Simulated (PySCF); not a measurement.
Gas-phase reaction: 6 C3H7 (n-propyl) + B3O3H3 = B(OCH3)3 + 2 B(CH3)3 + 3 C3H6 (propylene)

Method: PySCF energies plus ideal-gas RRHO corrections (1 bar). † marks an energy on the PBE0/def2-TZVP geometry and frequencies; other levels use their own. CCSD(T) freezes the core. 6-31G* has spherical d functions here. Open shells (unrestricted): C3H7 (n-propyl) (multiplicity 2); the rest are closed-shell singlets. B3LYP is the form with VWN-RPA correlation. No R ln 2 is added for the mirror-image form of C3H7 (n-propyl). Methyl groups turn as free rotors in B(CH3)3. CCSD(T) isn't extrapolated to the basis-set limit. The harmonic model lacks anharmonicity and excited electronic states, which grow with temperature; levels with a mode under 35 cm⁻¹ are left out. Internal rotation in C3H7 (n-propyl), B(OCH3)3, C3H6 (propylene) is treated as a harmonic vibration of one conformer, which makes the entropy rough.

ΔH° and ΔS° at 298 K: B3LYP/6-31G* -442 kJ, -172 J/K; B3LYP/def2-TZVP† -476 kJ, -189 J/K; BLYP/def2-TZVP† -503 kJ, -189 J/K; CCSD(T)/def2-SVP† -454 kJ, -189 J/K.

Task: With the heat capacities included, give log10 K (1 bar) at 500, 600, 1400, 1600, 2500 K from B3LYP/6-31G*, B3LYP/def2-TZVP†, BLYP/def2-TZVP†, CCSD(T)/def2-SVP†.

Result: 
| T (K) | B3LYP/6-31G* | B3LYP/def2-TZVP† | BLYP/def2-TZVP† | CCSD(T)/def2-SVP† |
|---|---|---|---|---|
| 500 | 37.1 | 39.7 | 42.5 | 37.4 |
| 600 | 29.3 | 31.3 | 33.6 | 29.4 |
| 1400 | 6.5 | 6.9 | 7.9 | 6.1 |
| 1600 | 4.3 | 4.6 | 5.4 | 3.9 |
| 2500 | -1.3 | -1.4 | -0.9 | -1.9 |
